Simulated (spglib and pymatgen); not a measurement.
CoTeO₃ in Pnma

Space group Pnma (No. 62); a = 6.067 Å, b = 7.568 Å, c = 5.397 Å, α = 90.00°, β = 90.00°, γ = 90.00°

```csv
atom,site,symmetry,x,y,z
Co,4b,-1,0.0000,0.0000,0.5000
Te,4c,.m.,0.4862,0.2500,0.4877
O,4c,.m.,0.0524,0.2500,0.6607
O,8d,1,0.1824,0.0643,0.1362
```

Problem. Do the factor-group analysis of the Γ-point phonons.

Solution. Point group mmm, 20 atoms in the primitive cell, 60 modes. Γ = 7Ag + 5B1g + 7B2g + 5B3g + 8Au + 10B1u + 8B2u + 10B3u. Acoustic: B1u + B2u + B3u. IR active: 9B1u + 7B2u + 9B3u. Raman active: 7Ag + 5B1g + 7B2g + 5B3g. Silent: 8Au. (Labels as in phonopy's character tables, standard setting.)

Problem. Which tensor components does the point group allow?

Solution. 
| Item | Value |
|---|---|
| Point group | mmm |
| Centre of inversion | yes |
| Chiral (Sohncke) group | no |
| Spontaneous polarisation | forbidden |
| Dielectric tensor | 3 independent; non-zero ε11, ε22, ε33 |
| Piezoelectric tensor | all zero |
| Elastic tensor | 9 independent; non-zero C11, C12, C13, C22, C23, C33, C44, C55, C66 |

(Cartesian frame: a along x, b in the xy plane; Voigt indices.)

Structure: Materials Project mp-19113, relaxed with DFT. By spglib and pymatgen, symprec 0.01 Å.
